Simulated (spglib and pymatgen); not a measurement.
Tb₃S₃N in Pnma

```cif
data_N4S12Tb12
_chemical_formula_sum 'Tb12 S12 N4'
_space_group_name_H-M_alt 'Pnma'
_space_group_IT_number 62
_space_group_name_Hall '-P 2ac 2n'
_cell_length_a 11.97909
_cell_length_b 3.84091
_cell_length_c 12.89911
_cell_angle_alpha 90.000
_cell_angle_beta 90.000
_cell_angle_gamma 90.000
loop_
_atom_site_label
_atom_site_type_symbol
_atom_site_symmetry_multiplicity
_atom_site_Wyckoff_symbol
_atom_site_fract_x
_atom_site_fract_y
_atom_site_fract_z
_atom_site_occupancy
Tb1 Tb 4 c 0.04783 0.25000 0.14324 1
Tb2 Tb 4 c 0.21135 0.25000 0.85996 1
Tb3 Tb 4 c 0.06627 0.25000 0.63214 1
S1 S 4 c 0.27588 0.25000 0.19163 1
S2 S 4 c 0.09315 0.25000 0.39984 1
S3 S 4 c 0.36690 0.25000 0.49066 1
N1 N 4 c 0.03496 0.25000 0.79842 1
```

Q: Do the factor-group analysis of the Γ-point phonons.

A: Point group mmm, 28 atoms in the primitive cell, 84 modes. Γ = 14Ag + 7B1g + 14B2g + 7B3g + 7Au + 14B1u + 7B2u + 14B3u. Acoustic: B1u + B2u + B3u. IR active: 13B1u + 6B2u + 13B3u. Raman active: 14Ag + 7B1g + 14B2g + 7B3g. Silent: 7Au. (Labels as in phonopy's character tables, standard setting.)

Q: State what symmetry allows for the dielectric, piezoelectric and elastic tensors.

A: 
| Quantity | Result |
|---|---|
| Point group | mmm |
| Centre of inversion | yes |
| Chiral (Sohncke) group | no |
| Spontaneous polarisation | forbidden |
| Dielectric tensor | 3 independent; non-zero ε11, ε22, ε33 |
| Piezoelectric tensor | all zero |
| Elastic tensor | 9 independent; non-zero C11, C12, C13, C22, C23, C33, C44, C55, C66 |

(Cartesian frame: a along x, b in the xy plane; Voigt indices.)

The structure is the DFT-relaxed one (GGA, GGA+U or r2SCAN) of Materials Project entry mp-18164. Worked out with spglib and pymatgen to 0.01 Å.
